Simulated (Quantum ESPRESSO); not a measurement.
Field gradients of GeTe from PBE PAW (JTH datasets; density from pw.x of a modified build of Quantum ESPRESSO, gradients reconstructed from it by a script), 20 Ha, k-mesh 7×7×7 through Γ:

```
CELL_PARAMETERS angstrom
      2.09450     1.20926     3.67903
     -2.09450     1.20926     3.67903
      0.00000    -2.41851     3.67903
ATOMIC_POSITIONS crystal
  Ge 0.99223 0.99223 0.99223
  Te 0.52878 0.52878 0.52878
```
The geometry is a computed Materials Project entry, not a measured one. It is GeTe in R3m. Stability against distortions was not tested. Forces on the atoms reach 0.20 eV/Å at this level.

Vzz is the sum of three terms, each taken along its main axis: the smooth valence density, the ions (nucleus and frozen core) with the augmentation charges of all other spheres, and the all-electron minus smooth density in the atom's own sphere. The split hangs on the datasets.  Cores are frozen. Ge, Te had no test against all-electron runs. Spin–orbit coupling is left out, a limit on Te.

| site | smooth valence density | ions and other spheres | own sphere | Vzz (a.u.) |
|---|---|---|---|---|
| Ge (atom 1) | 0.006 | -0.009 | ? | ? |
| Te (atom 2) | 0.004 | -0.010 | ? | ? |

Task: What belongs in the gaps?

Result: 
- Ge (atom 1), own sphere: -0.110
- Ge (atom 1), Vzz (a.u.): -0.114
- Te (atom 2), own sphere: -0.536
- Te (atom 2), Vzz (a.u.): -0.542
